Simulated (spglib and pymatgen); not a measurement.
Here is the system:

```
CELL_PARAMETERS angstrom
      3.50902    -4.49559     0.00000
      3.50902     4.49559     0.00000
     -3.21958     0.00000     6.79352
ATOMIC_POSITIONS crystal
  Na 0.32410 0.67590 0.25000
  Na 0.67590 0.32410 0.75000
  Ta 0.00000 0.00000 0.50000
  Ta 0.00000 0.00000 0.00000
  Ge 0.31994 0.68006 0.75000
  Ge 0.68006 0.31994 0.25000
  O  0.93657 0.06343 0.75000
  O  0.06343 0.93657 0.25000
  O  0.70258 0.11902 0.39356
  O  0.29742 0.88098 0.60644
  O  0.88098 0.29742 0.10644
  O  0.11902 0.70258 0.89356
  O  0.24540 0.35986 0.59502
  O  0.75460 0.64014 0.40498
  O  0.64014 0.75460 0.90498
  O  0.35986 0.24540 0.09502
```

Task: What is the symmetry of this crystal? Give space group, standard cell and sites.

Result: Monoclinic, point group 2/m, Pearson symbol mS32; the primitive cell holds 16 atoms. Sites, in one of the equivalent choices of origin:

Space group C2/c (No. 15); a = 7.018 Å, b = 8.991 Å, c = 7.518 Å, α = 90.00°, β = 115.36°, γ = 90.00°

```tsv
atom	site	symmetry	x	y	z
Na	4e	2	0.0000	0.6759	0.2500
Ta	4a	-1	0.0000	0.0000	0.0000
Ge	4e	2	0.0000	0.3199	0.2500
O	4e	2	0.0000	0.0634	0.7500
O	8f	1	0.0892	0.2082	0.1064
O	8f	1	0.3026	0.0572	0.5950
```

Coordinates from mp-6066 of the Materials Project (computed, not measured). (spglib and pymatgen; tolerance 0.01 Å.)
